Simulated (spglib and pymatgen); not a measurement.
# Pr₃Ga₁₀Ni structure problem

```
CELL_PARAMETERS angstrom
      4.25713     0.00000     0.00000
      0.00000     4.27769     0.00000
      0.00000     0.00000    15.21161
ATOMIC_POSITIONS crystal
  Pr 0.50000 0.00000 0.50000
  Pr 0.00000 0.00000 0.24808
  Pr 0.00000 0.00000 0.75192
  Ga 0.50000 0.50000 0.18249
  Ga 0.50000 0.50000 0.81751
  Ga 0.50000 0.50000 0.34165
  Ga 0.50000 0.50000 0.65835
  Ga 0.00000 0.50000 0.41929
  Ga 0.00000 0.50000 0.58071
  Ga 0.00000 0.50000 0.08396
  Ga 0.00000 0.50000 0.91604
  Ga 0.50000 0.00000 0.08383
  Ga 0.50000 0.00000 0.91617
  Ni 0.00000 0.00000 0.00000
```

Task: Compute the reciprocal basis b1, b2, b3 (a_i·b_j = 2π δ_ij).

Result: rows in 1/Å:
```
1.4759  0.0000  0.0000
0.0000  1.4688  0.0000
0.0000  0.0000  0.4131
```

Zone volume 0.8954 Å⁻³.

Task: Reduce the Γ-centred 8×8×4 Monkhorst–Pack mesh by symmetry and time reversal: how many points are left?

Result: 75 of 256.

The structure is the DFT-relaxed one (GGA, GGA+U or r2SCAN) of Materials Project entry mp-632810. (spglib and pymatgen; tolerance 0.01 Å.)
